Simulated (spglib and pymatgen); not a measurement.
An unreduced description of a crystal follows.

```
CELL_PARAMETERS angstrom
    -13.16664     7.60176    -6.72673
      0.00000     0.00000    -6.72673
      4.38888    -7.60176     6.72673
ATOMIC_POSITIONS crystal
  C  0.48615 0.65190 0.63823
  C  0.48615 0.15190 0.63823
  Nd 0.15281 0.98523 0.63823
  Nd 0.26191 0.40190 0.41399
  Nd 0.71039 0.62614 0.08671
  Nd 0.81948 0.31856 0.63823
  Nd 0.48615 0.17766 0.41399
  Nd 0.71039 0.90190 0.86247
  Nd 0.81948 0.81856 0.63823
  Nd 0.26191 0.67766 0.18975
  Nd 0.48615 0.12614 0.86247
  Nd 0.15281 0.48523 0.63823
  Si 0.89499 0.40190 0.04707
  Si 0.07731 0.99306 0.82055
  Si 0.89499 0.31074 0.45591
  Si 0.48615 0.49306 0.22939
  Si 0.07731 0.90190 0.22939
  Si 0.48615 0.81074 0.04707
```

Task: Find the space group, the conventional cell and the occupied Wyckoff positions.

Result: Hexagonal, point group 6/mmm, Pearson symbol hP18; the primitive cell holds 18 atoms. Sites, in one of the equivalent choices of origin:

Space group P6₃/mcm (No. 193); a = b = 8.7778 Å, c = 6.7267 Å, α = β = 90.00°, γ = 120.00°

```csv
atom,site,symmetry,x,y,z
Nd,4d,3.2,0.3333,0.6667,0.0000
Nd,6g,m2m,0.2242,0.2242,0.2500
Si,6g,m2m,0.5912,0.5912,0.2500
C,2b,-3.m,0.0000,0.0000,0.0000
```

Coordinates from mp-1189002 of the Materials Project (computed, not measured). Analysis: spglib and pymatgen, 0.01 Å.
